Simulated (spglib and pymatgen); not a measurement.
# Ce2Ge5Rh3 in Ibam

```cif
data_Ce8Ge20Rh12
_chemical_formula_sum 'Ce8 Ge20 Rh12'
_space_group_name_H-M_alt 'Ibam'
_space_group_IT_number 72
_space_group_name_Hall '-I 2 2c'
_cell_length_a 10.14980
_cell_length_b 12.01320
_cell_length_c 6.09358
_cell_angle_alpha 90.000
_cell_angle_beta 90.000
_cell_angle_gamma 90.000
loop_
_space_group_symop_operation_xyz
  'x, y, z'
  '-x, -y, -z'
  '-x, -y, z'
  'x, y, -z'
  'x, -y, -z+1/2'
  '-x, y, z+1/2'
  '-x, y, -z+1/2'
  'x, -y, z+1/2'
  'x+1/2, y+1/2, z+1/2'
  '-x+1/2, -y+1/2, -z+1/2'
  '-x+1/2, -y+1/2, z+1/2'
  'x+1/2, y+1/2, -z+1/2'
  'x+1/2, -y+1/2, -z'
  '-x+1/2, y+1/2, z'
  '-x+1/2, y+1/2, -z'
  'x+1/2, -y+1/2, z'
loop_
_atom_site_label
_atom_site_type_symbol
_atom_site_symmetry_multiplicity
_atom_site_Wyckoff_symbol
_atom_site_fract_x
_atom_site_fract_y
_atom_site_fract_z
_atom_site_occupancy
Ce1 Ce 8 j 0.26820 0.13354 0.00000 1
Ge1 Ge 4 b 0.00000 0.50000 0.25000 1
Ge2 Ge 8 g 0.00000 0.22357 0.25000 1
Ge3 Ge 8 j 0.34067 0.39945 0.00000 1
Rh1 Rh 4 a 0.00000 0.00000 0.25000 1
Rh2 Rh 8 j 0.10793 0.35982 0.00000 1
```

Question: What layers does a cut along (011) meet, and what is the surface unit cell?

Answer: Surface mesh 8.433 Å × 8.433 Å, angle 106.0°, area 68.36 Å². The stacking repeats (up to a lateral shift) every 5.434 Å. Layers (atoms within 0.1 Å grouped), per mesh:

```
layer  height (Å)  atoms  gap to next (Å)
-----  ----------  -----  ---------------
1            0.02  Rh Ce             0.20
2            0.22     Ge             0.40
3            0.62     Ge             0.29
4            0.91     Ge             0.40
5            1.31     Ge             0.20
6            1.51  Ce Rh             0.61
7            2.12  Ge Rh             0.61
8            2.74  Rh Ce             0.20
9            2.93     Ge             0.40
10           3.34     Ge             0.29
11           3.62     Ge             0.40
12           4.03     Ge             0.20
13           4.22  Ce Rh             0.61
14           4.84  Ge Rh             0.61
```

The structure is the DFT-relaxed one (GGA, GGA+U or r2SCAN) of Materials Project entry mp-1106369. Analysis: spglib and pymatgen, 0.01 Å.
